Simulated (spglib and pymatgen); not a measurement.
Space group Pnma (No. 62); a = 9.3957 Å, b = 5.8356 Å, c = 7.5860 Å, α = 90.00°, β = 90.00°, γ = 90.00°

| atom | site | symmetry | x | y | z |
|---|---|---|---|---|---|
| Na | 4c | .m. | 0.0050 | 0.7500 | 0.1659 |
| V | 4c | .m. | 0.2712 | 0.2500 | 0.1161 |
| F | 8d | 1 | 0.1398 | 0.0378 | 0.0480 |
| F | 4c | .m. | 0.1965 | 0.2500 | 0.3277 |
| F | 8d | 1 | 0.3926 | 0.0292 | 0.1727 |
| F | 4c | .m. | 0.1644 | 0.7500 | 0.3926 |

Do the factor-group analysis of the Γ-point phonons.

Point group mmm, 32 atoms in the primitive cell, 96 modes. Γ = 14Ag + 10B1g + 14B2g + 10B3g + 10Au + 14B1u + 10B2u + 14B3u. Acoustic: B1u + B2u + B3u. IR active: 13B1u + 9B2u + 13B3u. Raman active: 14Ag + 10B1g + 14B2g + 10B3g. Silent: 10Au. (Labels as in phonopy's character tables, standard setting.)

Coordinates from mp-1120731 of the Materials Project (computed, not measured). (spglib and pymatgen; tolerance 0.01 Å.)
